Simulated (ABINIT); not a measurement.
ABINIT 10.0.3, DFT, PBE, plane waves, JTH v2.0 PBE PAW: Si, long cell, atoms displaced (from the phase in space group 139, mp-999200) (Si12), 12 atoms. Basis and mesh were picked for this test and aren't claimed converged.

| Property | Result |
|---|---|
| cell | 5.08, 5.08, 15.24 Å; 98.2, 98.2, 135.5° |
| distance to the nearest atom | 2.28 to 2.31 Å |
| task | scf |
| ecut | 15 Ha |
| pawecutdg | 30 Ha |
| nband | 32 |
| k mesh (ngkpt) | 4×4×1 |
| shiftk | 0×0×0 |
| nstep | 100 |
| tolvrs | 1e-09 |
| occopt | 7 |
| tsmear | 0.002 Ha |
| prtwf | 0 |
| prtden | 0 |
| paral_kgb | 1 |
| ranks over k-points and spins (np_spkpt) | 2 |
| ranks over bands (npband) | 1 |
| ranks over FFT planes (npfft) | 1 |
| bands a rank in one block (bandpp) | 32 |
| wfoptalg | 114 |
| nline | 4 (default) |
| kptopt | 1 (default) |
| k-points after symmetry | 10 |
| bands | 32 |
| symmetry operations | 1 |

Settings of this run: diemac = 12, iscf = 12, iprcel = 0, dielng = 1.07748; 2 ranks.

```
iteration  deltaE (Ha)     residm      nres2
---------  -----------  ---------  ---------
1           -4.782E+01  8.410E-04  1.499E+01
2            3.932E-02  4.178E-05  2.220E+00
3            5.626E-03  2.712E-05  3.537E-01
4            3.919E-04  1.266E-05  6.760E-02
5           -1.834E-04  7.137E-06  1.607E-02
6           -1.387E-04  5.365E-06  4.595E-03
7           -6.743E-05  3.990E-06  1.474E-03
8           -2.874E-05  4.654E-06  5.019E-04
9           -1.155E-05  3.416E-06  1.760E-04
10          -4.494E-06  3.541E-06  6.274E-05
11          -1.717E-06  3.093E-06  2.259E-05
12          -6.490E-07  2.712E-06  8.193E-06
13          -2.437E-07  2.677E-06  2.990E-06
14          -9.111E-08  2.058E-06  1.097E-06
15          -3.400E-08  2.164E-06  4.047E-07
16          -1.268E-08  1.559E-06  1.500E-07
17          -4.735E-09  1.640E-06  5.585E-08
18          -1.770E-09  1.193E-06  2.089E-08
19          -6.620E-10  1.205E-06  7.846E-09
20          -2.501E-10  9.201E-07  2.960E-09
21          -9.388E-11  9.002E-07  1.121E-09
22          -3.644E-11  7.120E-07  4.266E-10
```

It converged after 22 SCF iterations.

Task: Which change of one setting makes this cycle converge in far fewer steps?

Result: Several could match; the one computed here: iscf = 14 (11 SCF iterations), all else kept. The other changes of this size gave: iscf = 13 (13). The first change moves the result by: energy under 0.001 meV/atom, forces (largest component) 0.0068 meV/Å, pressure equal as printed. Counts are of single runs.
